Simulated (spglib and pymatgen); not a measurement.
**Te₄Pb₅Se: a form to analyse**

An unreduced description of a crystal follows.

```
Te4Pb5Se
1.0
    1.39932     8.05222   -14.68085
   -1.08792    -5.56303    -3.15493
   -2.53022     3.67682     1.05886
Pb Se Te
5 1 4
Direct
  0.92987   0.62413   0.53798
  0.12513   0.02650   0.34272
  0.52529   0.82642   0.94256
  0.32039   0.42887   0.14746
  0.72497   0.22658   0.74288
  0.12513   0.52650   0.34272
  0.52401   0.32706   0.94384
  0.72625   0.72594   0.74160
  0.32465   0.92674   0.14320
  0.92561   0.12626   0.54224
```

**Question.** Find the space group, the conventional cell and the occupied Wyckoff positions.

**Answer.** Tetragonal, point group 4/mmm, Pearson symbol tI20; the primitive cell holds 10 atoms. Sites, in one of the equivalent choices of origin:

Space group I4/mmm (No. 139); a = 4.587 Å, b = 4.587 Å, c = 32.973 Å, α = 90.00°, β = 90.00°, γ = 90.00°

```tsv
atom	site	symmetry	x	y	z
Te	4e	4mm	0.0000	0.0000	0.0998
Te	4e	4mm	0.0000	0.0000	0.3006
Pb	4e	4mm	0.0000	0.0000	0.2001
Pb	4e	4mm	0.0000	0.0000	0.4024
Pb	2a	4/mmm	0.0000	0.0000	0.0000
Se	2b	4/mmm	0.0000	0.0000	0.5000
```

The structure is the DFT-relaxed one (GGA, GGA+U or r2SCAN) of Materials Project entry mp-1217406. By spglib and pymatgen, symprec 0.01 Å.
